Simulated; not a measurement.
Related cells compared by their volume per atom.

Cell A: a cell of composition Al24, 2.67 g/cm³, volume and shape relaxed; spin state with PBE: run without spin, k-point mesh 16×7×3.
```yaml
crystal:
  lattice:
    - [2.85396, -0.00002, 0.00000]
    - [-0.00005, 7.17544, 0.00000]
    - [0.00000, 0.00000, 19.64319]
  atoms:
    - { symbol: Al, position: [0.91683, 0.60820, 0.04184] }
    - { symbol: Al, position: [0.91705, 0.32978, 0.16279] }
    - { symbol: Al, position: [0.41683, 0.25917, 0.04134] }
    - { symbol: Al, position: [0.41714, 0.03650, 0.23047] }
    - { symbol: Al, position: [0.41706, 0.66655, 0.17122] }
    - { symbol: Al, position: [0.91725, 0.96127, 0.11013] }
    - { symbol: Al, position: [0.91702, 0.74303, 0.29631] }
    - { symbol: Al, position: [0.91681, 0.47866, 0.41241] }
    - { symbol: Al, position: [0.41699, 0.40305, 0.28706] }
    - { symbol: Al, position: [0.41686, 0.18282, 0.47313] }
    - { symbol: Al, position: [0.41678, 0.81518, 0.42023] }
    - { symbol: Al, position: [0.91702, 0.10944, 0.35279] }
    - { symbol: Al, position: [0.41650, 0.53466, 0.54184] }
    - { symbol: Al, position: [0.41628, 0.81308, 0.66279] }
    - { symbol: Al, position: [0.91650, 0.88368, 0.54134] }
    - { symbol: Al, position: [0.91619, 0.10636, 0.73047] }
    - { symbol: Al, position: [0.91627, 0.47631, 0.67122] }
    - { symbol: Al, position: [0.41608, 0.18159, 0.61013] }
    - { symbol: Al, position: [0.41632, 0.39983, 0.79631] }
    - { symbol: Al, position: [0.41652, 0.66419, 0.91241] }
    - { symbol: Al, position: [0.91634, 0.73980, 0.78706] }
    - { symbol: Al, position: [0.91647, 0.96004, 0.97313] }
    - { symbol: Al, position: [0.91655, 0.32767, 0.92023] }
    - { symbol: Al, position: [0.41631, 0.03341, 0.85279] }
```

Cell B: a cell of composition Al22, 2.64 g/cm³, volume and shape relaxed; spin state with PBE: run without spin, k-point mesh 16×7×3.
```yaml
crystal:
  lattice:
    - [2.84689, 0.00000, 0.00002]
    - [0.00001, 6.95006, -0.00082]
    - [0.00000, -0.00214, 18.85816]
  atoms:
    - { symbol: Al, position: [0.84847, 0.31434, 0.10514] }
    - { symbol: Al, position: [0.34849, 0.97329, 0.13425] }
    - { symbol: Al, position: [0.84848, 0.71443, 0.04366] }
    - { symbol: Al, position: [0.34849, 0.30999, 0.23236] }
    - { symbol: Al, position: [0.84847, 0.05872, 0.96360] }
    - { symbol: Al, position: [0.84850, 0.64486, 0.18995] }
    - { symbol: Al, position: [0.84850, 0.31037, 0.36087] }
    - { symbol: Al, position: [0.34852, 0.97369, 0.40826] }
    - { symbol: Al, position: [0.34851, 0.64457, 0.32338] }
    - { symbol: Al, position: [0.34849, 0.31202, 0.48644] }
    - { symbol: Al, position: [0.84850, 0.97645, 0.27318] }
    - { symbol: Al, position: [0.84851, 0.65130, 0.46358] }
    - { symbol: Al, position: [0.84848, 0.39550, 0.60517] }
    - { symbol: Al, position: [0.34851, 0.73662, 0.63420] }
    - { symbol: Al, position: [0.84855, 0.99560, 0.54366] }
    - { symbol: Al, position: [0.34847, 0.39991, 0.73237] }
    - { symbol: Al, position: [0.84842, 0.06501, 0.68996] }
    - { symbol: Al, position: [0.84845, 0.39962, 0.86087] }
    - { symbol: Al, position: [0.34846, 0.73633, 0.90826] }
    - { symbol: Al, position: [0.34847, 0.06538, 0.82340] }
    - { symbol: Al, position: [0.34846, 0.39803, 0.98643] }
    - { symbol: Al, position: [0.84847, 0.73348, 0.77317] }
```

Plane-wave PAW calculations with the program, its PAW set soft_1. Each column's cells are at rest at that level. Cells are local rest points, mostly with their start's symmetry. Larger cells are relaxed from a start prepared with the learned potential CHGNet, on a coarser mesh till forces fall under 0.03 eV/Å, which some starts already meet. The meshes named are those of the closing points.

Values (Å³):

```
cell    PBE  r2SCAN (own geometry)
----  -----  ---------------------
A     16.76                  16.17
B     16.96                  16.41
```

With PBE the value of B exceeds that of A by 0.2 Å³. With r2SCAN (own geometry) the value of B exceeds that of A by 0.24 Å³.
